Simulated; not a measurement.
**O on Li(100): change of the work function**

How does O on the bridge site change the work function of Li(100) as the layer fills?

Method: plane-wave DFT, PBE, built-in PAW, in the first sound run; inputs show where later runs differ.

**1. The starting structure**

The cell holds 5 atoms: 5 Li. Cell: a = 3.490 Å, b = 3.490 Å, c = 24.980 Å, α = 90.0°, β = 90.0°, γ = 90.0°. Vacuum lies along c.

**2. The clean slab**

The bare slab comes first, as the zero from which every change is counted. The two lowest layers are held at bulk places and the upper ones relax. The dipole correction removes the false field that a one-sided slab makes across the periodic vacuum, so each face gets a flat vacuum level of its own.

Input file input.yaml:

```yaml
crystal:
  lattice:
    - [3.49, 0.0, 0.0]
    - [0.0, 3.49, 0.0]
    - [0.0, 0.0, 24.98]
  atoms:
    - { symbol: Li, position: [0.0, 0.0, 0.3602882306] }
    - { symbol: Li, position: [0.5, 0.5, 0.4301441153] }
    - { symbol: Li, position: [0.0, 0.0, 0.5] }
    - { symbol: Li, position: [0.5, 0.5, 0.5698558847] }
    - { symbol: Li, position: [0.0, 0.0, 0.6397117694] }
kpoints:
  mp_grid: { grid: [9, 9, 1] }
hamiltonian:
  xc: pbe
scf:
  occupations: { method: fermi_dirac, width: 0.1 }
  convergence: { dr2_threshold: 1.0e-08 }
efield:
  axis: 3
  dipole_correction: true
  ramp_position: 0.97
  ramp_width: 0.06
relax:
  f_tol: 0.02
  max_steps: 60
  constraints: [{ sites: [0, 1] }]
output:
  write_potential: true
  write_density: true
  volumetric_format: npy
```

On the command line:

```bash
$ dft run input.yaml --threads 4 --pin off --max-ram 6144MiB --backend cpu --events-out ev --progress --plain --runs-dir out
```

Numbers of over 12 decimals in the logs are rounded to 6 here.

The program printed:

```text
Engine: dft, x86_64-unknown-linux-gnu
Pseudopotentials: kind: paw
Pseudopotential: Li, paw, valence charge 3, recommended cutoff 420 eV (normal), Li.paw
Functional definition: PBE
  parameter kappa = 0.804
  parameter beta = 0.066725
  exchange = pbe_x(kappa = kappa, mu = beta*pi^2/3)
  correlation = pbe_c(beta = beta)
Crystal: 5 atoms, lattice volume = 304.259 Å³
Basis set: ecut = 420 eV, 5903 PW (Γ), exchange–correlation on 48×48×360 points (8 copies of the dense FFT grid, shifted against one another)
Bands: 13, of which v1, the nominal top of the filled ones, is band 8 counted from 1 (7 counted from 0)
Symmetry: 8 space group operations
k-points: 15 of 81
Non-local potential: Li, projectors of the file, l = 0: 3, l = 1: 2, l = 2: 1
PAW form: soft (Blöchl's): semilocal exchange-correlation on the pseudo side does not see the compensation charge
PAW one-centre angular grid: Li, 110 points (default); XC on 64 Gauss nodes
Initial density: superposition of atomic densities (neutral atoms: chi_scale 0, normalization atom), corrected by the library's trained network
Initial wavefunctions: pseudopotential atomic-orbital guess
Functional: x = pbe(κ = 0.804, μ = 0.219515), c = pbe(β = 0.066725)
SCF iter   1: F=—  HF=-1022.764617 eV  |F-HF|=—  |Δ(HF+E_count)|=         —  Δρ=4.85e-4  dr2=4.14e-3  ethr=1.77e-3  p=0.000 e·Å  D=3.45e-14 V/Å  ΔV_dip=-0.00 eV  dr2_dipole=6.60e-11  V_vac-E_F(+/−)=2.88/2.88 eV  ⟨swp⟩=7.4  Hψ=1396  notcnv=0
efield: sawtooth ramp at fractional position 0.9700 (set: `efield.ramp_position`, or a place that a band, a saddle search or an elastic batch's reference lends), width 0.0600; the density the first Hamiltonian is built on has a dipole p = 0.000 e·Å; the dipole correction subtracts the counter field D = 3.45e-14 V/Å, which shifts the + side's vacuum level by -0.00 eV against the − side's; the planar-averaged density in the ramp window peaks in size at 7.9e-6 e/Å³
preconditioner: auto → LDOS  [metal: Δε(μ)=0.122 eV  Ē_g=3.366 eV  σ=0.100 eV  W_gap=0.29  n_scr=12 (ndim 8)  ℏωp=4.8 eV  f_vac=0.528  D(μ)=2.30/eV (n_scr^D=8)  β→1.0]
SCF iter   2: F=—  HF=-1022.763819 eV  |F-HF|=—  |Δ(HF+E_count)|=   7.98e-4  Δρ=1.56e-4  dr2=1.49e-4  ethr=2.76e-5  p=0.000 e·Å  D=2.35e-6 V/Å  ΔV_dip=-0.00 eV  dr2_dipole=6.26e-10  V_vac-E_F(+/−)=2.96/2.96 eV  ⟨swp⟩=1.4  Hψ=333  notcnv=0
SCF iter   3: F=—  HF=-1022.763927 eV  |F-HF|=—  |Δ(HF+E_count)|=   1.07e-4  Δρ=3.93e-5  dr2=6.28e-6  ethr=9.93e-7  p=0.000 e·Å  D=3.03e-6 V/Å  ΔV_dip=-0.00 eV  dr2_dipole=5.14e-10  V_vac-E_F(+/−)=2.96/2.96 eV  ⟨swp⟩=2.0  Hψ=247  notcnv=0
SCF iter   4: F=—  HF=-1022.763880 eV  |F-HF|=—  |Δ(HF+E_count)|=   4.65e-5  Δρ=1.20e-5  dr2=8.05e-7  ethr=4.19e-8  p=0.000 e·Å  D=6.68e-7 V/Å  ΔV_dip=-0.00 eV  dr2_dipole=7.52e-13  V_vac-E_F(+/−)=2.96/2.96 eV  ⟨swp⟩=2.0  Hψ=240  notcnv=0
SCF iter   5: F=—  HF=-1022.763881 eV  |F-HF|=—  |Δ(HF+E_count)|=   9.77e-7  Δρ=2.33e-6  dr2=3.30e-8  ethr=5.37e-9  p=0.000 e·Å  D=2.50e-7 V/Å  ΔV_dip=-0.00 eV  dr2_dipole=6.32e-13  V_vac-E_F(+/−)=2.96/2.96 eV  ⟨swp⟩=1.7  Hψ=227  notcnv=0
SCF iter   6: F=-1022.763881 eV  HF=-1022.763881 eV  |F-HF|=1.04e-10  |Δ(HF+E_count)|=   5.61e-8  Δρ=2.41e-7  dr2=7.11e-10  ethr=6.67e-11  p=0.000 e·Å  D=9.80e-8 V/Å  ΔV_dip=-0.00 eV  dr2_dipole=4.15e-13  V_vac-E_F(+/−)=2.96/2.96 eV  ⟨swp⟩=7.1  Hψ=876  notcnv=0
SCF 1 converged in 6 iterations: F = -1022.763881 eV  dr2 = 7.11e-10
  greatest PAW one-centre occupation: 1.000 electrons in one spin orbital (limit 2), on the Li atom at site 4 (counted from 0), in its partial waves of l = 0
relax step   1: F+E_penalty+E_count = -1022.76388149 eV  Δ(F+E_penalty+E_count) = +0.000e0 eV  max|allowed force component| = 8.982e-2 eV/Å  Δτ_max = 0.0000 Å  (6 SCF iters, accepted)
Initial density: handed on by an earlier stage of this run
Initial wavefunctions: those handed on with the density
iter 1 solved again at ethr=1.38e-3 eV; its pass at ethr=3.10e-3 eV (dr2=2.07e-1 eV) is discarded
SCF iter   1: F=—  HF=-1022.787716 eV  |F-HF|=—  |Δ(HF+E_count)|=         —  Δρ=1.58e-3  dr2=2.10e-1  ethr=1.38e-3  p=-0.000 e·Å  D=-7.82e-8 V/Å  ΔV_dip=0.00 eV  dr2_dipole=4.27e-2  V_vac-E_F(+/−)=2.99/2.99 eV  ⟨swp⟩=1.0  Hψ=1072  notcnv=0
efield: sawtooth ramp at fractional position 0.9700 (set: `efield.ramp_position`, or a place that a band, a saddle search or an elastic batch's reference lends), width 0.0600; the density the first Hamiltonian is built on has a dipole p = -0.000 e·Å; the dipole correction subtracts the counter field D = -7.82e-8 V/Å, which shifts the + side's vacuum level by +0.00 eV against the − side's; the planar-averaged density in the ramp window peaks in size at 1.2e-6 e/Å³
preconditioner: auto → LDOS  [metal: Δε(μ)=0.051 eV  Ē_g=3.403 eV  σ=0.100 eV  W_gap=0.13  n_scr=12 (ndim 8)  ℏωp=4.8 eV  f_vac=0.538  D(μ)=2.12/eV (n_scr^D=8)  β→1.0]
SCF iter   2: F=—  HF=-1022.772868 eV  |F-HF|=—  |Δ(HF+E_count)|=   1.48e-2  Δρ=5.50e-4  dr2=1.63e-2  ethr=1.38e-3  p=0.007 e·Å  D=4.10e-3 V/Å  ΔV_dip=-0.10 eV  dr2_dipole=6.07e-3  V_vac-E_F(+/−)=2.85/2.95 eV  ⟨swp⟩=1.7  Hψ=217  notcnv=0
SCF iter   3: F=—  HF=-1022.772649 eV  |F-HF|=—  |Δ(HF+E_count)|=   2.19e-4  Δρ=1.15e-4  dr2=2.11e-4  ethr=1.09e-4  p=0.003 e·Å  D=1.69e-3 V/Å  ΔV_dip=-0.04 eV  dr2_dipole=8.09e-6  V_vac-E_F(+/−)=2.91/2.95 eV  ⟨swp⟩=1.5  Hψ=217  notcnv=0
SCF iter   4: F=—  HF=-1022.772673 eV  |F-HF|=—  |Δ(HF+E_count)|=   2.33e-5  Δρ=2.47e-5  dr2=1.95e-5  ethr=1.40e-6  p=0.002 e·Å  D=9.41e-4 V/Å  ΔV_dip=-0.02 eV  dr2_dipole=1.13e-5  V_vac-E_F(+/−)=2.93/2.95 eV  ⟨swp⟩=1.4  Hψ=211  notcnv=0
SCF iter   5: F=—  HF=-1022.772613 eV  |F-HF|=—  |Δ(HF+E_count)|=   5.91e-5  Δρ=6.81e-6  dr2=1.27e-6  ethr=1.30e-7  p=0.001 e·Å  D=5.32e-4 V/Å  ΔV_dip=-0.01 eV  dr2_dipole=2.88e-8  V_vac-E_F(+/−)=2.94/2.95 eV  ⟨swp⟩=1.7  Hψ=216  notcnv=0
SCF iter   6: F=—  HF=-1022.772617 eV  |F-HF|=—  |Δ(HF+E_count)|=   3.51e-6  Δρ=2.15e-6  dr2=4.38e-8  ethr=8.50e-9  p=0.001 e·Å  D=3.61e-4 V/Å  ΔV_dip=-0.01 eV  dr2_dipole=8.28e-14  V_vac-E_F(+/−)=2.94/2.95 eV  ⟨swp⟩=1.9  Hψ=226  notcnv=0
SCF iter   7: F=-1022.772617 eV  HF=-1022.772617 eV  |F-HF|=9.46e-10  |Δ(HF+E_count)|=   2.70e-8  Δρ=4.12e-7  dr2=1.66e-9  ethr=6.67e-11  p=0.001 e·Å  D=3.34e-4 V/Å  ΔV_dip=-0.01 eV  dr2_dipole=3.15e-10  V_vac-E_F(+/−)=2.94/2.95 eV  ⟨swp⟩=7.3  Hψ=878  notcnv=0
SCF 2 converged in 7 iterations: F = -1022.772617 eV  dr2 = 1.66e-9
  greatest PAW one-centre occupation: 1.000 electrons in one spin orbital (limit 2), on the Li atom at site 0 (counted from 0), in its partial waves of l = 0
relax step   2: F+E_penalty+E_count = -1022.77261699 eV  Δ(F+E_penalty+E_count) = -8.736e-3 eV  max|allowed force component| = 2.283e-2 eV/Å  Δτ_max = 0.1485 Å  (7 SCF iters, accepted)
iter 1 solved again at ethr=1.26e-3 eV; its pass at ethr=3.10e-3 eV (dr2=1.89e-1 eV) is discarded
SCF iter   1: F=—  HF=-1022.788661 eV  |F-HF|=—  |Δ(HF+E_count)|=         —  Δρ=1.57e-3  dr2=1.93e-1  ethr=1.26e-3  p=0.001 e·Å  D=3.34e-4 V/Å  ΔV_dip=-0.01 eV  dr2_dipole=3.59e-2  V_vac-E_F(+/−)=2.98/2.99 eV  ⟨swp⟩=1.0  Hψ=1077  notcnv=0
efield: sawtooth ramp at fractional position 0.9700 (set: `efield.ramp_position`, or a place that a band, a saddle search or an elastic batch's reference lends), width 0.0600; the density the first Hamiltonian is built on has a dipole p = 0.001 e·Å; the dipole correction subtracts the counter field D = 3.34e-4 V/Å, which shifts the + side's vacuum level by -0.01 eV against the − side's; the planar-averaged density in the ramp window peaks in size at 5.1e-7 e/Å³
preconditioner: auto → LDOS  [metal: Δε(μ)=0.113 eV  Ē_g=3.432 eV  σ=0.100 eV  W_gap=0.27  n_scr=12 (ndim 8)  ℏωp=4.8 eV  f_vac=0.546  D(μ)=2.04/eV (n_scr^D=8)  β→1.0]
SCF iter   2: F=—  HF=-1022.775443 eV  |F-HF|=—  |Δ(HF+E_count)|=   1.32e-2  Δρ=5.65e-4  dr2=1.85e-2  ethr=1.26e-3  p=0.008 e·Å  D=4.53e-3 V/Å  ΔV_dip=-0.11 eV  dr2_dipole=6.57e-3  V_vac-E_F(+/−)=2.82/2.93 eV  ⟨swp⟩=2.0  Hψ=239  notcnv=0
SCF iter   3: F=—  HF=-1022.775004 eV  |F-HF|=—  |Δ(HF+E_count)|=   4.39e-4  Δρ=1.18e-4  dr2=2.32e-4  ethr=1.24e-4  p=0.003 e·Å  D=1.52e-3 V/Å  ΔV_dip=-0.04 eV  dr2_dipole=8.15e-6  V_vac-E_F(+/−)=2.90/2.94 eV  ⟨swp⟩=1.7  Hψ=228  notcnv=0
SCF iter   4: F=—  HF=-1022.775040 eV  |F-HF|=—  |Δ(HF+E_count)|=   3.60e-5  Δρ=2.40e-5  dr2=1.97e-5  ethr=1.55e-6  p=0.001 e·Å  D=5.72e-4 V/Å  ΔV_dip=-0.01 eV  dr2_dipole=1.14e-5  V_vac-E_F(+/−)=2.92/2.93 eV  ⟨swp⟩=1.5  Hψ=221  notcnv=0
SCF iter   5: F=—  HF=-1022.774987 eV  |F-HF|=—  |Δ(HF+E_count)|=   5.29e-5  Δρ=6.72e-6  dr2=1.45e-6  ethr=1.31e-7  p=0.000 e·Å  D=9.46e-5 V/Å  ΔV_dip=-0.00 eV  dr2_dipole=2.64e-10  V_vac-E_F(+/−)=2.93/2.93 eV  ⟨swp⟩=1.9  Hψ=222  notcnv=0
SCF iter   6: F=—  HF=-1022.774989 eV  |F-HF|=—  |Δ(HF+E_count)|=   1.36e-6  Δρ=2.09e-6  dr2=4.32e-8  ethr=9.64e-9  p=-0.000 e·Å  D=-6.85e-5 V/Å  ΔV_dip=0.00 eV  dr2_dipole=1.23e-9  V_vac-E_F(+/−)=2.93/2.93 eV  ⟨swp⟩=1.8  Hψ=217  notcnv=0
SCF iter   7: F=-1022.774989 eV  HF=-1022.774989 eV  |F-HF|=1.14e-9  |Δ(HF+E_count)|=   2.30e-8  Δρ=3.69e-7  dr2=1.07e-9  ethr=6.67e-11  p=-0.000 e·Å  D=-8.29e-5 V/Å  ΔV_dip=0.00 eV  dr2_dipole=1.34e-10  V_vac-E_F(+/−)=2.94/2.93 eV  ⟨swp⟩=7.3  Hψ=868  notcnv=0
SCF 3 converged in 7 iterations: F = -1022.774989 eV  dr2 = 1.07e-9
relax step   3: F+E_penalty+E_count = -1022.77498885 eV  Δ(F+E_penalty+E_count) = -2.372e-3 eV  max|allowed force component| = 1.445e-2 eV/Å  Δτ_max = 0.1566 Å  (7 SCF iters, accepted)
SCF iter   1: F=—  HF=-1022.775791 eV  |F-HF|=—  |Δ(HF+E_count)|=         —  Δρ=3.05e-4  dr2=8.79e-3  ethr=3.95e-4  p=-0.000 e·Å  D=-8.29e-5 V/Å  ΔV_dip=0.00 eV  dr2_dipole=2.01e-3  V_vac-E_F(+/−)=2.93/2.93 eV  ⟨swp⟩=2.0  Hψ=543  notcnv=0
efield: sawtooth ramp at fractional position 0.9700 (set: `efield.ramp_position`, or a place that a band, a saddle search or an elastic batch's reference lends), width 0.0600; the density the first Hamiltonian is built on has a dipole p = -0.000 e·Å; the dipole correction subtracts the counter field D = -8.29e-5 V/Å, which shifts the + side's vacuum level by +0.00 eV against the − side's; the planar-averaged density in the ramp window peaks in size at 7.2e-7 e/Å³
preconditioner: auto → LDOS  [metal: Δε(μ)=0.102 eV  Ē_g=3.378 eV  σ=0.100 eV  W_gap=0.24  n_scr=12 (ndim 8)  ℏωp=4.8 eV  f_vac=0.540  D(μ)=2.19/eV (n_scr^D=8)  β→1.0]
SCF iter   2: F=—  HF=-1022.775224 eV  |F-HF|=—  |Δ(HF+E_count)|=   5.67e-4  Δρ=9.94e-5  dr2=3.13e-4  ethr=5.86e-5  p=-0.001 e·Å  D=-3.87e-4 V/Å  ΔV_dip=0.01 eV  dr2_dipole=9.34e-5  V_vac-E_F(+/−)=2.95/2.94 eV  ⟨swp⟩=1.0  Hψ=315  notcnv=0
SCF iter   3: F=—  HF=-1022.775234 eV  |F-HF|=—  |Δ(HF+E_count)|=   9.97e-6  Δρ=2.06e-5  dr2=9.80e-6  ethr=2.09e-6  p=-0.000 e·Å  D=-1.42e-4 V/Å  ΔV_dip=0.00 eV  dr2_dipole=1.11e-6  V_vac-E_F(+/−)=2.94/2.94 eV  ⟨swp⟩=1.1  Hψ=196  notcnv=0
SCF iter   4: F=—  HF=-1022.775187 eV  |F-HF|=—  |Δ(HF+E_count)|=   4.73e-5  Δρ=4.29e-6  dr2=4.20e-7  ethr=6.53e-8  p=-0.000 e·Å  D=-2.92e-5 V/Å  ΔV_dip=0.00 eV  dr2_dipole=2.17e-7  V_vac-E_F(+/−)=2.94/2.94 eV  ⟨swp⟩=1.8  Hψ=222  notcnv=0
SCF iter   5: F=—  HF=-1022.775187 eV  |F-HF|=—  |Δ(HF+E_count)|=   9.10e-8  Δρ=1.21e-6  dr2=3.38e-8  ethr=2.80e-9  p=0.000 e·Å  D=1.89e-5 V/Å  ΔV_dip=-0.00 eV  dr2_dipole=1.28e-11  V_vac-E_F(+/−)=2.94/2.94 eV  ⟨swp⟩=1.7  Hψ=211  notcnv=0
SCF iter   6: F=-1022.775187 eV  HF=-1022.775187 eV  |F-HF|=2.90e-10  |Δ(HF+E_count)|=   1.80e-8  Δρ=2.89e-7  dr2=1.26e-9  ethr=6.67e-11  p=0.000 e·Å  D=3.74e-5 V/Å  ΔV_dip=-0.00 eV  dr2_dipole=5.49e-13  V_vac-E_F(+/−)=2.94/2.94 eV  ⟨swp⟩=7.0  Hψ=851  notcnv=0
SCF 4 converged in 6 iterations: F = -1022.775187 eV  dr2 = 1.26e-9
relax step   4: F+E_penalty+E_count = -1022.77518701 eV  Δ(F+E_penalty+E_count) = -1.982e-4 eV  max|allowed force component| = 1.363e-3 eV/Å  Δτ_max = 0.0242 Å  (6 SCF iters, accepted)
NSCF: frozen V_eff on 15 k-points
the band table was solved once a step of the walk had ended and its energy, with any forces and stress, was formed, with the checks that follow a solve (1637 applications of the Hamiltonian). They found nothing against the state; the energy, forces and stress were not computed again (output.eigenvalues in the input reference)
SCF converged after 6 iterations
Free energy (F): -1022.775187 eV
Harris-Foulkes:  -1022.775187 eV  (|F-HF|=2.90e-10)
Internal energy: -1022.698957 eV  (E = F + TS)
E sigma→0 (E₀):  -1022.737072 eV
Entropy (-TS):   -0.076230 eV (-15.246 meV/atom)
Fermi energy:    -1.510455 eV
Dipole field:    D = 0.000038 V/Å  (p = 0.000064 e·Å, saw-weighted, corrected)
Work function:   Φ+ = 2.9356 eV   Φ− = 2.9366 eV
Levels:          The Fermi level and band energies are counted from a zero that moves with the ramp; work functions are not
--- Per-component energies (eV) ---
  E_band       = -497.269546
  E_kinetic    = 104.409889
  E_local      = -3774.530729  (includes V_loc(G=0)·N_el)
  E_nonlocal   = -166.368270
  E_hartree    = 1732.786517
  E_xc         = -49.152090
  E_vxc        = -63.233297  (∫ρ·V_xc dr)
  E_paw        = -104.988235  (= ΣΔE_a)
  E_vpaw       = -63.120026  (= ΣTr[D̂ρ^β])
  E_aug_tail   = 0.000082  (compensation charges beyond the density's cutoff)
  E_efield     = 0.000000  (sawtooth field / dipole correction)
  E_vefield    = 0.000072  (∫n·V_field dr)
  E_ewald      = 1235.143878
  E_smearing   = -0.076230  (= −TS)
  E_closure    = -0.000000  (closes the sum)
  Σ components = -1022.775187   (vs F -1022.775187, Δ=0.00e0)
--- Forces (eV/Å), atoms counted from 1 ---
  atom   1  Li     0.00000000     0.00000000    -0.00327139
  atom   2  Li     0.00000000     0.00000000     0.00359595
  atom   3  Li     0.00000000     0.00000000    -0.00008074
  atom   4  Li     0.00000000     0.00000000     0.00112273
  atom   5  Li    -0.00000000     0.00000000    -0.00136347
  max |Σ_I F_I| component: 3.08e-6 eV/Å
--- Band table (eV; the first three rows and the last of 15) ---
  k-point 0: bands = [... 4 lower, -47.9658, -4.8208, -4.0306, -2.8147, -1.5134, -0.2722, 1.0872, 1.3114, ... 1 higher]
  k-point 1: bands = [... 4 lower, -47.9661, -4.7071, -3.9150, -2.6979, -1.3922, -0.1505, 1.2069, 1.4521, ... 1 higher]
  k-point 2: bands = [... 4 lower, -47.9669, -4.3649, -3.5692, -2.3551, -1.0560, 0.1153, 1.0995, 1.3871, ... 1 higher]
  k-point 14: bands = [... 4 lower, -47.9676, -1.4273, -1.0080, -0.4574, 0.0571, 0.8794, 1.6121, 1.6510, ... 1 higher]
--- Relaxed structure (4 steps of the walk, 4 accepted, 0 SCFs on fresh bases) ---
  F+E_penalty+E_count = -1022.77518701 eV   max|allowed force component| = 1.363e-3 eV/Å
  atoms:
    - { symbol: Li, position: [0.0, 0.0, 0.360288] }
    - { symbol: Li, position: [0.5, 0.5, 0.4301441153] }
    - { symbol: Li, position: [0, 0.0, 0.494940] }
    - { symbol: Li, position: [0.5, 0.5, 0.559756] }
    - { symbol: Li, position: [0, 0.0, 0.629883] }
```

Elapsed: 2.5 s, on 4 threads of Intel Xeon 6975P-C (Granite Rapids), shared host; peak memory 0.63 GiB; 8.8 s of CPU time.

The steps of the relaxation:

```
step  energy less that of the first step (eV)  largest force component (eV/Å)
   1                                   0.0000                          0.0898
   2                                  -0.0087                          0.0228
   3                                  -0.0111                          0.0145
   4                                  -0.0113                          0.0014
```

The run keeps the 8 symmetry operations that it works with, so distortions that break them were not tested.

The atoms that moved most (Å):

```
atom     dx     dy      dz  length
 Li4  0.000  0.000  -0.252   0.252
 Li5  0.000  0.000  -0.246   0.246
 Li3  0.000  0.000  -0.126   0.126
```

Numbers from this step:

| Property | Result |
| --- | --- |
| energy at zero smearing | -1022.7371 eV |
| work function, upper face | 2.936 eV |
| dipole along the normal | 6.42e-5 e·Å |

Running mean over 1.745 Å of the planar mean; the ramp of the sawtooth is left out. Electron's electrostatic potential energy less the Fermi level against z:

```
z (Å)  electron's electrostatic potential energy less the Fermi level (eV)
  3.5                                                                 2.94
  4.0                                                                 2.94
  4.5                                                                 2.93
  5.0                                                                 2.93
  5.5                                                                 2.91
  6.0                                                                 2.88
  6.5                                                                 2.79
  7.0                                                                 2.57
  7.5                                                                 2.10
  8.0                                                                 1.00
  8.5                                                               -0.277
  9.0                                                               -0.778
  9.5                                                               -0.786
 10.0                                                               -0.686
 10.5                                                               -0.645
 11.0                                                               -0.736
 11.5                                                               -0.898
 12.0                                                               -0.794
 12.5                                                               -0.727
 13.0                                                               -0.880
 13.5                                                               -0.828
 14.0                                                               -0.659
 14.5                                                               -0.641
 15.0                                                               -0.722
 15.5                                                               -0.806
 16.0                                                               -0.613
 16.5                                                                0.342
 17.0                                                                 1.67
 17.5                                                                 2.39
 18.0                                                                 2.71
 18.5                                                                 2.84
 19.0                                                                 2.90
 19.5                                                                 2.92
 20.0                                                                 2.93
 20.5                                                                 2.93
 21.0                                                                 2.93
 21.5                                                                 2.94
```

The relaxation took 4 steps and lowered the energy by 0.011 eV; the largest force on the free atoms ends at 0.0014 eV/Å.

The work function of the upper face is 2.94 eV.

[end of part 1 of 6]

[Logs are printed without paths, hosts, clocks, repeated set-up lines and the standing remarks that a program may print on its own settings, such as how far it seeks lower states.]

[Hosts, paths, dates, database ids (printed as entryN), source tags and the programs' standing remarks are cut or masked in the printed files.]

[Maps of the electrostatic potential energy from the program leave out the sawtooth potential of an applied field or a dipole correction, so their vacuum need not be flat; planar profiles and work functions include it.]
